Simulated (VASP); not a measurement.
# Ni2N: structure and properties in VASP, part 4 of 7

Aim: relax Ni2N, then compute properties on the relaxed cell. The cell is generated by rule, not measured, and may not be a known phase. Left out of this account: at least 1 further run (relaxation: a spoilt try). The atoms of the start are displaced at random from the sites of a Pmmm cell.

VASP 6.6.1; BEEF-vdW, spin-polarised from a ferromagnetic start; plane waves and PAW (Ni, N); invented cell.

Still holding for the runs below: The k-mesh is coarse for a metal.

So far, pressure (GPa): step 2 (rough relaxation of the start cell) 0.196; step 3 (relaxing cell and atoms (BEEF-vdW)) 0.0956.

### 4. Second relaxation

A relaxation keeps the plane waves of the cell it began with, so it is repeated from the new cell, on a basis made for it. The mesh changes with the cell too.

Contents of INCAR:

```
SYSTEM = Ni2N
PREC = Accurate
ENCUT = 520
EDIFF = 1E-06
NELM = 100
ISMEAR = 0
SIGMA = 0.05
LREAL = .FALSE.
ALGO = Normal
GGA = BF
LUSE_VDW = .TRUE.
ZAB_VDW = -1.8867
LASPH = .TRUE.
NBANDS = 20
ISPIN = 2
MAGMOM = 1 1 0
LMAXMIX = 4
LORBIT = 11
LWAVE = .FALSE.
LCHARG = .FALSE.
IBRION = 2
NSW = 60
ISIF = 3
EDIFFG = -0.01
```

Contents of POSCAR:

```
Ni2N
1.0
    3.6072136300      0.0000000000      0.0000000000
    0.0000000000      3.6072136300      0.0000000000
    0.0000000000      0.0000000000      2.7655259800
Ni N
2 1
Direct
    0.5000000000      0.0000000000      0.0000000000
    0.0000000000      0.5000000000      0.0000000000
    0.5000000000      0.5000000000      0.0000000000
```

Contents of KPOINTS:

```
Automatic mesh
0
Gamma
6 6 8
0 0 0
```

Potentials, in the order of the species: Ni and N (PBE family, release 64).

The cell reached was symmetrised within 0.01 Å before this step, which raises the operations from 2 to 16, which the run then keeps.

On the command line:

```bash
$ mpirun -np 1 vasp_std
```

What it wrote:

```text
[... set-up lines as in an earlier step ...]
 entering main loop
       N       E                     dE             d eps       ncg     rms          rms(c)
DAV:   1     0.164362934352E+03    0.16436E+03   -0.12054E+04  4056   0.160E+03
DAV:   2    -0.475286782021E-01   -0.16441E+03   -0.15368E+03  4104   0.302E+02
DAV:   3    -0.143298127942E+02   -0.14282E+02   -0.13850E+02  4484   0.101E+02
DAV:   4    -0.146298884284E+02   -0.30008E+00   -0.29945E+00  4456   0.153E+01
DAV:   5    -0.146354312044E+02   -0.55428E-02   -0.55423E-02  4648   0.202E+00    0.212E+01
DAV:   6    -0.153500996097E+02   -0.71467E+00   -0.27664E+01  5600   0.101E+02    0.230E+01
DAV:   7    -0.107823132370E+02    0.45678E+01   -0.14482E+01  4792   0.714E+01    0.639E+00
DAV:   8    -0.107822118601E+02    0.10138E-03   -0.88576E-01  4676   0.952E+00    0.292E+00
DAV:   9    -0.107770992964E+02    0.51126E-02   -0.42018E-02  5544   0.264E+00    0.108E+00
DAV:  10    -0.107790274469E+02   -0.19282E-02   -0.55550E-03  5092   0.844E-01    0.379E-01
DAV:  11    -0.107805097044E+02   -0.14823E-02   -0.16494E-03  5304   0.467E-01    0.366E-01
DAV:  12    -0.107819727558E+02   -0.14631E-02   -0.10605E-03  5564   0.392E-01    0.355E-01
DAV:  13    -0.107844676136E+02   -0.24949E-02   -0.72931E-03  5248   0.108E+00    0.142E-01
DAV:  14    -0.107848652448E+02   -0.39763E-03   -0.80019E-04  4972   0.284E-01    0.693E-02
DAV:  15    -0.107849421388E+02   -0.76894E-04   -0.26092E-04  4896   0.184E-01    0.352E-02
DAV:  16    -0.107849761226E+02   -0.33984E-04   -0.66504E-05  5032   0.933E-02    0.200E-02
DAV:  17    -0.107849796387E+02   -0.35161E-05   -0.17481E-05  5056   0.472E-02    0.570E-03
DAV:  18    -0.107849795290E+02    0.10969E-06   -0.28439E-06  3500   0.180E-02
   1 F= -.10784980E+02 E0= -.10783245E+02  d E =-.107850E+02  mag=    -0.0003
 curvature:   0.00 expect dE= 0.000E+00 dE for cont linesearch  0.000E+00
 trial: gam= 0.00000 g(F)=  0.000E+00 g(S)=  0.778E-03 ort = 0.000E+00 (trialstep = 0.100E+01)
 search vector abs. value=  0.778E-03
 bond charge predicted
       N       E                     dE             d eps       ncg     rms          rms(c)
DAV:   1    -0.107948562989E+02   -0.98767E-02   -0.12103E-01  4468   0.444E+00    0.779E-01
DAV:   2    -0.107929159915E+02    0.19403E-02   -0.65688E-02  4444   0.484E+00    0.705E-01
DAV:   3    -0.107862315501E+02    0.66844E-02   -0.18071E-02  4608   0.290E+00    0.207E-01
DAV:   4    -0.107857633883E+02    0.46816E-03   -0.96202E-04  5484   0.384E-01    0.832E-02
DAV:   5    -0.107856650454E+02    0.98343E-04   -0.18066E-04  5884   0.141E-01    0.193E-02
DAV:   6    -0.107856639621E+02    0.10833E-05   -0.24976E-05  4368   0.488E-02    0.925E-03
DAV:   7    -0.107856662729E+02   -0.23108E-05   -0.30030E-06  4236   0.200E-02    0.366E-03
DAV:   8    -0.107856670119E+02   -0.73900E-06   -0.32170E-07  2192   0.796E-03
   2 F= -.10785667E+02 E0= -.10783883E+02  d E =-.687483E-03  mag=    -0.0000
[... from here on, the cycles between the ionic steps are left out ...]
   3 F= -.10786850E+02 E0= -.10784974E+02  d E =-.187067E-02  mag=    -0.0000
   4 F= -.10787000E+02 E0= -.10785165E+02  d E =-.202003E-02  mag=     0.0000
   5 F= -.10787246E+02 E0= -.10785433E+02  d E =-.246778E-03  mag=    -0.0000
   6 F= -.10787903E+02 E0= -.10786177E+02  d E =-.903005E-03  mag=     0.0000
   7 F= -.10788739E+02 E0= -.10787210E+02  d E =-.173961E-02  mag=     0.0000
   8 F= -.10787902E+02 E0= -.10786595E+02  d E =-.902508E-03  mag=    -0.0000
   9 F= -.10788866E+02 E0= -.10787410E+02  d E =-.186652E-02  mag=     0.0000
  10 F= -.10788868E+02 E0= -.10787417E+02  d E =-.186808E-02  mag=     0.0000
 curvature:  -1.80 expect dE=-0.131E-03 dE for cont linesearch -0.481E-06
 ZBRENT: interpolating
 opt :   0.7972  next Energy=   -10.788870 (dE=-0.187E-02)
 bond charge predicted
       N       E                     dE             d eps       ncg     rms          rms(c)
DAV:   1    -0.107891552881E+02   -0.28751E-03   -0.62231E-03  4384   0.724E-01    0.129E-01
DAV:   2    -0.107890192910E+02    0.13600E-03   -0.13624E-03  4464   0.658E-01    0.983E-02
DAV:   3    -0.107888941842E+02    0.12511E-03   -0.42564E-04  4608   0.441E-01    0.451E-02
DAV:   4    -0.107888649525E+02    0.29232E-04   -0.49672E-05  5496   0.941E-02    0.131E-02
DAV:   5    -0.107888627931E+02    0.21593E-05   -0.87317E-06  5416   0.250E-02    0.377E-03
DAV:   6    -0.107888630897E+02   -0.29658E-06   -0.66694E-07  2096   0.993E-03
  11 F= -.10788863E+02 E0= -.10787430E+02  d E =-.186353E-02  mag=    -0.0000
 curvature:  -7.12 expect dE=-0.119E-03 dE for cont linesearch -0.214E-04
 trial: gam=-0.03634 g(F)=  0.143E-61 g(S)=  0.168E-04 ort =-0.274E-03 (trialstep = 0.205E+00)
 search vector abs. value=  0.697E-04
 reached required accuracy - stopping structural energy minimisation
```

Elapsed: 5 min, on 1 MPI rank of Intel Xeon 6975P-C (Granite Rapids), shared host; peak memory 0.35 GiB.

From OUTCAR (step 4):

```text
  LATTYP: Found a simple tetragonal cell.
 ALAT       =     3.6072136300
 C/A-ratio  =     0.7666654276

 Subroutine GETGRP returns: Found 16 space group operations
 (whereof 16 operations were pure point group operations)

The static configuration has the point symmetry D_4h.

 Found     50 irreducible k-points:

   k-points           NKPTS =     50   k-points in BZ     NKDIM =     50   number of bands    NBANDS=     20

   dimension x,y,z NGX =    28 NGY =   28 NGZ =   24
   dimension x,y,z NGXF=    56 NGYF=   56 NGZF=   48

   ENCUT  =  520.0 eV  38.22 Ry    6.18 a.u.   6.71  6.71  5.14*2*pi/ulx,y,z

   NELECT =      25.0000    total number of electrons

 E-fermi :   5.4268

 spin component 1
 k-point     1 :       0.0000    0.0000    0.0000
  band No.  band energies     occupation
    ...
     10       4.1736      1.00000
     11       4.2980      1.00000
     12       4.6396      1.00000
     13       4.6396      1.00000
     14       4.8406      1.00000
     15       8.2558      0.00000
     16      12.9891      0.00000
     17      14.7793      0.00000
     18      14.7794      0.00000
     19      18.1543      0.00000
    ...

 k-point     2 :       0.1667    0.0000    0.0000
  band No.  band energies     occupation
    ...
     10       4.4179      1.00000
     11       4.4310      1.00000
     12       4.6080      1.00000
     13       4.9424      1.00000
     14       5.1674      1.00000
     15       8.7675      0.00000
     16      12.1793      0.00000
     17      14.6822      0.00000
     18      15.3953      0.00000
     19      19.0238      0.00000
    ...

 k-point     3 :       0.3333    0.0000    0.0000
  band No.  band energies     occupation
    ...
      9       3.7275      1.00000
     10       4.3383      1.00000
     11       4.4126      1.00000
     12       4.5377      1.00000
     13       5.1990      1.00000
     14       6.0302      0.00000
     15       9.4429      0.00000
     16      11.2316      0.00000
     17      14.4362      0.00000
     18      16.8220      0.00000
    ...

 k-point     4 :       0.5000    0.0000    0.0000
  band No.  band energies     occupation
    ...
      9       3.7672      1.00000
     10       4.1326      1.00000
     11       4.3998      1.00000
     12       4.4975      1.00000
     13       5.3542      0.97992
     14       6.3963      0.00000
     15       9.5425      0.00000
     16      11.0194      0.00000
     17      14.2858      0.00000
     18      18.1915      0.00000
    ...

Total vdW correction in eV:      4.4319189

  Total       -0.0167182     -0.0167182     -0.0219996      0.0000000     -0.0000000      0.0000000
  in kB       -0.7231523     -0.7231523     -0.9516022      0.0000000     -0.0000000      0.0000000
  external PRESSURE =      -0.7993023 kB  Pullay stress =       0.0000000 kB

  energy-cutoff  :      520.00
  volume of cell :       37.04
      direct lattice vectors                 reciprocal lattice vectors
     3.599362080  0.000000000 -0.000000000     0.277827009  0.000000000  0.000000000
     0.000000000  3.599362080 -0.000000000     0.000000000  0.277827009  0.000000000
    -0.000000000 -0.000000000  2.859030345     0.000000000  0.000000000  0.349768935

 POSITION                                       TOTAL-FORCE (eV/Angst)
 -----------------------------------------------------------------------------------
      1.79968      0.00000     -0.00000        -0.000000     -0.000000      0.000000
      0.00000      1.79968     -0.00000         0.000000      0.000000      0.000000
      1.79968      1.79968     -0.00000        -0.000000     -0.000000      0.000000
 -----------------------------------------------------------------------------------
    total drift:                                0.000000     -0.000000     -0.000000

  FREE ENERGIE OF THE ION-ELECTRON SYSTEM (eV)
  ---------------------------------------------------
  free  energy   TOTEN  =       -10.7888630897 eV

  energy  without entropy=      -10.7859963176  energy(sigma->0) =      -10.78742970

Total vdW correction in eV:      4.4319201

 total charge
# of ion       s       p       d       tot
------------------------------------------
    1        0.464   0.536   8.408   9.409
    2        0.464   0.536   8.408   9.409
    3        1.285   2.444   0.000   3.729
--------------------------------------------------
tot          2.212   3.517  16.817  22.546

 magnetization (x)
# of ion       s       p       d       tot
------------------------------------------
    1        0.000  -0.000  -0.000  -0.000
    2        0.000  -0.000  -0.000  -0.000
    3       -0.000  -0.000   0.000  -0.000
--------------------------------------------------
tot          0.000  -0.000  -0.000  -0.000

[... 1 part as in an earlier step ...]

[... 6 further parts left out ...]
```

The run keeps the 16 symmetry operations of its start, so it cannot find a distortion of lower symmetry.

The steps of the relaxation:

```csv
step,energy less that of the first step (eV),largest force (eV/Å),pressure (GPa),volume (Å³)
1,0.0000,0.0000,0.37,35.99
2,-0.0007,0.0000,0.12,36.13
3,-0.0019,0.0000,-0.69,36.56
4,-0.0020,0.0000,-0.92,36.74
5,-0.0023,0.0000,-0.86,36.76
6,-0.0029,0.0000,-0.67,36.83
7,-0.0038,0.0000,-0.37,36.96
8,-0.0029,0.0000,0.42,37.21
9,-0.0039,0.0000,-0.21,37.02
10,-0.0039,0.0000,-0.16,37.02
11,-0.0039,0.0000,-0.08,37.04
```

```csv
"conventional cell, symmetrised",before,after,change
a (Å),3.607,3.599,-0.2 %
b (Å),3.607,3.599,-0.2 %
c (Å),2.766,2.859,+3.4 %
volume (Å³/atom),11.99,12.35,+2.9 %
```

The relaxed structure:

```xyz
3
Lattice="3.5994 0.0000 0.0000 0.0000 3.5994 0.0000 0.0000 0.0000 2.8590" Properties=species:S:1:pos:R:3 pbc="T T T"
Ni    1.7997    0.0000    0.0000
Ni    0.0000    1.7997    0.0000
N     1.7997    1.7997    0.0000
```

This step gave:

```yaml
irreducible_k_points: 50
symmetry_operations: 16
free_energy_toten: -10.79 eV
energy_at_zero_smearing: -10.79 eV
fermi_energy: 5.427 eV
pressure: -0.07993 GPa
scf_cycles_over_all_ionic_steps: 94
```

It ends with forces that vanish by symmetry and a pressure of -0.08 GPa.

### 5. Single point with fields (BEEF-vdW)

The relaxed cell gets a fresh self-consistent run, on a basis set for its own volume, to fix the density and to check the remaining stress.

Changes to INCAR since step 4:

```diff
@@ -19,6 +19,5 @@
 LWAVE = .FALSE.
-LCHARG = .FALSE.
-IBRION = 2
-NSW = 60
-ISIF = 3
-EDIFFG = -0.01
+LCHARG = .TRUE.
+ISIF = 2
+LELF = .TRUE.
+LVHAR = .TRUE.
```

Contents of POSCAR:

```
Ni2N
1.0
    3.5993620795      0.0000000000      0.0000000000
    0.0000000000      3.5993620795      0.0000000000
    0.0000000000      0.0000000000      2.8590303450
Ni N
2 1
Direct
    0.5000000000      0.0000000000      0.0000000000
    0.0000000000      0.5000000000      0.0000000000
    0.5000000000      0.5000000000      0.0000000000
```

KPOINTS is that of step 4.

On the command line:

```bash
$ mpirun -np 1 vasp_std
```

What it wrote:

```text
[... set-up lines as in an earlier step ...]
 entering main loop
       N       E                     dE             d eps       ncg     rms          rms(c)
DAV:   1     0.164380877845E+03    0.16438E+03   -0.12034E+04  4056   0.158E+03
DAV:   2     0.180106435247E+00   -0.16420E+03   -0.15347E+03  4128   0.302E+02
DAV:   3    -0.143064562727E+02   -0.14487E+02   -0.14035E+02  4452   0.101E+02
DAV:   4    -0.146195971646E+02   -0.31314E+00   -0.31232E+00  4408   0.156E+01
DAV:   5    -0.146253952192E+02   -0.57981E-02   -0.57975E-02  4624   0.207E+00    0.212E+01
DAV:   6    -0.151463509791E+02   -0.52096E+00   -0.27676E+01  5576   0.998E+01    0.227E+01
DAV:   7    -0.107891327363E+02    0.43572E+01   -0.14228E+01  4744   0.709E+01    0.647E+00
DAV:   8    -0.107815526647E+02    0.75801E-02   -0.88569E-01  4784   0.101E+01    0.293E+00
DAV:   9    -0.107798529609E+02    0.16997E-02   -0.51331E-02  5492   0.289E+00    0.118E+00
DAV:  10    -0.107843174870E+02   -0.44645E-02   -0.82072E-03  5048   0.106E+00    0.563E-01
DAV:  11    -0.107872580818E+02   -0.29406E-02   -0.28700E-03  5408   0.632E-01    0.427E-01
DAV:  12    -0.107892458389E+02   -0.19878E-02   -0.48436E-03  5120   0.906E-01    0.797E-02
DAV:  13    -0.107894475538E+02   -0.20171E-03   -0.50521E-04  4616   0.225E-01    0.374E-02
DAV:  14    -0.107894655604E+02   -0.18007E-04   -0.43359E-05  5100   0.718E-02    0.243E-02
DAV:  15    -0.107894755506E+02   -0.99901E-05   -0.34774E-05  4884   0.588E-02    0.879E-03
DAV:  16    -0.107894773821E+02   -0.18315E-05   -0.40455E-06  4148   0.215E-02    0.450E-03
DAV:  17    -0.107894777195E+02   -0.33740E-06   -0.25239E-07  2172   0.570E-03
   1 F= -.10789478E+02 E0= -.10788044E+02  d E =-.286664E-02  mag=     0.0001
```

Wall time 49 s (1 MPI rank); peak memory 0.35 GiB.

From OUTCAR (step 5):

```text
   ENCUT  =  520.0 eV  38.22 Ry    6.18 a.u.   6.69  6.69  5.32*2*pi/ulx,y,z

   NELECT =      25.0000    total number of electrons

 E-fermi :   5.4266

 spin component 1
 k-point     1 :       0.0000    0.0000    0.0000
  band No.  band energies     occupation
    ...
     10       4.1730      1.00000
     11       4.2978      1.00000
     12       4.6394      1.00000
     13       4.6395      1.00000
     14       4.8403      1.00000
     15       8.2556      0.00000
     16      12.9891      0.00000
     17      14.7791      0.00000
     18      14.7792      0.00000
     19      18.1546      0.00000
    ...

 k-point     2 :       0.1667    0.0000    0.0000
  band No.  band energies     occupation
    ...
     10       4.4178      1.00000
     11       4.4309      1.00000
     12       4.6079      1.00000
     13       4.9420      1.00000
     14       5.1670      1.00000
     15       8.7672      0.00000
     16      12.1792      0.00000
     17      14.6820      0.00000
     18      15.3953      0.00000
     19      19.0240      0.00000
    ...

Total vdW correction in eV:      4.4319313

  Total       -0.0206222     -0.0206222     -0.0159912      0.0000000      0.0000000      0.0000000
  in kB       -0.8920204     -0.8920204     -0.6917062      0.0000000      0.0000000      0.0000000
  external PRESSURE =      -0.8252490 kB  Pullay stress =       0.0000000 kB

 POSITION                                       TOTAL-FORCE (eV/Angst)
 -----------------------------------------------------------------------------------
      1.79968      0.00000      0.00000         0.000000      0.000000      0.000000
      0.00000      1.79968      0.00000         0.000000      0.000000      0.000000
      1.79968      1.79968      0.00000         0.000000      0.000000      0.000000
 -----------------------------------------------------------------------------------
    total drift:                                0.000000     -0.000000     -0.000000

  FREE ENERGIE OF THE ION-ELECTRON SYSTEM (eV)
  ---------------------------------------------------
  free  energy   TOTEN  =       -10.7894777195 eV

  energy  without entropy=      -10.7866110806  energy(sigma->0) =      -10.78804440

Total vdW correction in eV:      4.4319250

 magnetization (x)
# of ion       s       p       d       tot
------------------------------------------
    1       -0.000   0.000   0.000   0.000
    2       -0.000   0.000   0.000   0.000
    3        0.000   0.000   0.000   0.000
--------------------------------------------------
tot         -0.000   0.000   0.000   0.000

[... 5 parts as in an earlier step ...]

[... 16 further parts left out ...]
```

With spin, VASP writes an ELF for each channel.

Numbers from this step:

- SCF cycles: 17
- pressure: -0.08252 GPa

Valence electrons inside each PAW sphere by angular momentum. Sphere charges, by row:

```csv
atom,s (e),p (e),d (e),tot (e)
Ni1,0.464,0.536,8.408,9.409
Ni2,0.464,0.536,8.408,9.409
N3,1.284,2.445,0,3.729
```

Valence density in the ab plane at fractional z = 0.000, with atoms of Ni and N within 0.2 Å of it. It is the smooth field of the valence electrons, not physical close to the nuclei.

Ten even steps from '0' (0 e/Å³) to '9' (13 e/Å³), each cell a mean:
```
00000267520000
00000123210000
00000001000000
00000000000000
32000011100012
74100122210025
96200122210137
75200122210026
32100011100012
00000000000000
00000000000000
00000122100000
00000256420000
00000379730000
```
Columns run along a (3.6 Å), rows up along b (3.6 Å). Atoms in or near the plane, at fractional coordinates: Ni at (0.50, 0.00), Ni at (0.00, 0.50), N at (0.50, 0.50).

Electrostatic potential energy in the ab plane at fractional z = 0.000, with atoms of Ni and N within 0.2 Å of it. With pseudopotentials it is smooth inside the atoms' cores, unlike the true potential.

Ten even steps from '0' (-93 eV) to '9' (3 eV), each cell a mean:
```
99998410258999
99998743579999
99999877789999
88999988899998
46799876789875
12588644578752
00478546468730
01588644478741
45789865689874
78899988899988
99999887899999
99998754579999
99998510268999
99997400148999
```
Columns run along a (3.6 Å; values clipped at the 3rd and 97th percentile), rows up along b (3.6 Å). Atoms in or near the plane, at fractional coordinates: Ni at (0.50, 0.00), Ni at (0.00, 0.50), N at (0.50, 0.50).

ELF of up spins in the ab plane at fractional z = 0.000, with atoms of Ni and N within 0.2 Å of it. It is the smooth field of the valence electrons, not physical close to the nuclei.

Ten even steps from '_' (0.00) to '@' (0.80), each cell a mean:
```
::::::::..__________::::::::
::::::::::..______..::::::::
::::::::::::::::::::::::::::
..::::::==++####**++--::::::
____..::**@@@@@@@@@@++::..__
______--##@@%%**%%@@**::____
______--%%@@++::**@@##::____
______--%%@@##++%%@@##::____
____..--**@@@@@@@@@@++::..__
....::::==**%%%%##**==::::..
::::::::::--------::::::::::
::::::::::..______..::::::::
::::::::..__________::::::::
::::::::..__________..::::::
```
Columns run along a (3.6 Å), rows up along b (3.6 Å). Atoms in or near the plane, at fractional coordinates: Ni at (0.50, 0.00), Ni at (0.00, 0.50), N at (0.50, 0.50).

In this run the pressure is -0.08 GPa, small enough to go on; single stress components reach 0.09 GPa.

(Part 4 of 7 ends here.)

[Lines on the potential files, build, host, timing and source positions are cut from VASP's logs without a mark.]

[Logs are printed without paths, hosts, clocks, repeated set-up lines and the standing remarks that a program may print on its own settings, such as how far it seeks lower states.]

[Hosts, paths, dates, database ids (printed as entryN), source tags and the programs' standing remarks are cut or masked in the printed files.]

[A measured line is paired with the nearest computed mode of its activity, which favours agreement.]

[In band tables of VASP the shares of atoms and orbitals are scaled to a sum of 1 inside the atoms' spheres.]
